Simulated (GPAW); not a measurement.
# Polarising 1T-CdClI monolayer with a field along the normal

The dipole of the cell at several fields, atoms fixed. What does the strongest field give, and what length does the slope stand for?

Set-up. GPAW 26.7.0, plane waves (400 eV), PAW setups, PBE, 9×9 mesh, a dipole layer in the vacuum; geometry relaxed without an applied field with GPAW. The cell's area is 14.82 Å², and e/ε0 = 180.95 V Å.

The runs, one held back:

```tsv
field (V/Å)	dipole (e Å)
−0.2	−0.1158
−0.1	−0.0779
−0.05	−0.0589
0.05	−0.0208
0.1	−0.0018
0.2	0.0362
0.3	?
```

**Question.** What is the dipole at 0.3 V/Å?

Worked answer. A line through the 6 points has the slope α = 0.380 e Å per V/Å and the intercept p₀ = −0.0398 e Å (r.m.s. residual 4.3e−05). At 0.3 V/Å it gives p = −0.0398 + 0.380 × 0.3 = 0.0742 e Å; the run gives 0.0744 e Å, so the response stays linear to 0.1 % of the induced part. Dividing by ε0 and the area: α/(ε0 A) = 0.380 × 180.95 / 14.82 = 4.64 Å, against 3.13 Å between the outer nuclei. For a gapped layer this length is t(1 − 1/ε), so it fixes ε only once a thickness t is chosen.

**Limits.** This is the electronic response alone; ions that move would add to it in polar layers. No run was spin-polarised, so magnetic states weren't tested. Spin-orbit coupling is left out, which matters for the heavier atoms here. Layers with unlike faces were relaxed with their cell in a fully periodic cell without the dipole layer, so their atoms felt a small spurious field.

Measured cost of this study's runs, whether or not they are used above (GPAW, PBE, CdICl, 3 atoms, k-mesh 9×9), all on 1 thread of Arm Neoverse V1, shared host:

| run | cutoff | runs | wall time |
| --- | --- | --- | --- |
| relaxation | 600 eV | 1 | 9.4 min |
| whole script | 400 eV | 8 | 18 to 51 s each |

[Logs are printed without paths, hosts, clocks, repeated set-up lines and the standing remarks that a program may print on its own settings, such as how far it seeks lower states.]
